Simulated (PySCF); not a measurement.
Gas-phase reaction: 2 Al + 6 CF₄ ⇌ Al₂F₆ + 3 C₂F₆

Method: PySCF energies (xtb for GFN2) plus ideal-gas RRHO corrections (1 bar). S°(298 K) at PBE0/def2-TZVP differs from the NASA 1993 table for Al₂F₆ (+7 J/mol/K); whether the harmonic model or the table's entry is off was not settled. † marks an energy on the PBE0/def2-TZVP geometry and frequencies; other levels use their own. MP2 and CCSD(T) freeze the core. Open shells (unrestricted): Al (multiplicity 2, electronic degeneracy 6); the rest are closed-shell singlets. GFN2 has no spin-polarisation term. Spin-orbit splitting is ignored; it lowers the true energy and changes the entropy of Al. B3LYP is the form with VWN-RPA correlation. MP2 isn't extrapolated to the basis-set limit; its ΔH°(298 K) is -1627.5 kJ in def2-SVP and -1725.8 kJ in def2-TZVPP. CCSD(T) isn't extrapolated to the basis-set limit. The harmonic model lacks anharmonicity and excited electronic states, which grow with temperature; levels with a mode under 35 cm⁻¹ are left out. Internal rotation in C₂F₆ is treated as a harmonic vibration of one conformer, which makes the entropy rough. Soft modes under 120 cm⁻¹ make the harmonic entropy rough for Al₂F₆.

| level | ΔE electronic, kJ | ΔH°(298 K), kJ | ΔS°(298 K), J/K | ΔG°(600 K), kJ |
|---|---|---|---|---|
| B3LYP/def2-TZVP† | -1619 | -1611 | -510 | -1310 |
| CCSD(T)/def2-SVP† | -1572 | -1564 | -510 | -1264 |
| GFN2-xTB | -2037 | -2028 | -469 | -1752 |
| M06-2X/def2-TZVP† | -1687 | -1679 | -510 | -1378 |
| MP2/def2-TZVPP† | -1734 | -1726 | -510 | -1425 |
| PBE0/def2-QZVP† | -1607 | -1599 | -510 | -1299 |
| PBE0/def2-SVP† | -1513 | -1505 | -510 | -1204 |
| PBE0/def2-TZVP | -1584 | -1576 | -510 | -1276 |
| LDA/def2-TZVP† | -1657 | -1649 | -510 | -1348 |
| ωB97X-V/def2-TZVP† | -1676 | -1667 | -510 | -1367 |
ΔH° is lowest at GFN2-xTB and highest at PBE0/def2-SVP†. No reference value is set beside these.
